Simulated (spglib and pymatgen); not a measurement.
A powder of Ho6ReO12 is trigonal.

Simulated powder pattern, Cu Kα, λ = 1.54184 Å (kinematic, ideal powder, no thermal factors, no anomalous dispersion; the 18 strongest lines at most, above 1 %, up to 2θ = 90°):

```csv
2θ (°),I/Imax (%)
21.96,5.9
29.00,31
29.72,100
34.25,47
34.49,4.9
43.67,4.2
48.74,26
49.68,27
51.32,5.2
57.72,11
58.56,24
58.97,13
61.73,11
72.15,6.4
79.56,4.2
80.65,9.1
81.63,5.8
83.06,6.5
```

Q: Index the lines and give the lattice centring and cell parameters.

A: Centring R, a = b = 9.711 Å, c = 9.237 Å, α = β = 90.00°, γ = 120.00°. Lines: 21.96° (0 1 -1 2), 29.00° (0003), 29.72° (3 -1 -2 1), 34.25° (1 2 -3 2)+(3 -2 -1 2), 34.49° (1 1 -2 3)+(2 -1 -1 3), 43.67° (3 0 -3 3)+(0 3 -3 3), 48.74° (3 -1 -2 4)+(2 1 -3 4), 49.68° (4 1 -5 0)+(1 4 -5 0), 51.32° (2 3 -5 2)+(5 -3 -2 2), 57.72° (1 2 -3 5)+(3 -2 -1 5), 58.56° (5 -4 -1 3)+(4 1 -5 3), 58.97° (2 4 -6 1)+(6 -4 -2 1), 61.73° (6 -2 -4 2)+(4 2 -6 2), 72.15° (2 4 -6 4)+(6 -4 -2 4), 79.56° (6 -2 -4 5)+(4 2 -6 5), 80.65° (8 -5 -3 1)+(7 0 -7 1), 81.63° (5 -4 -1 6)+(4 1 -5 6), 83.06° (0 7 -7 2)+(5 3 -8 2). The structure behind the pattern has space group R-3, hexagonal axes (No. 148); the lines alone need not fix it.

Coordinates from mp-753766 of the Materials Project (computed, not measured). By spglib and pymatgen, symprec 0.01 Å.
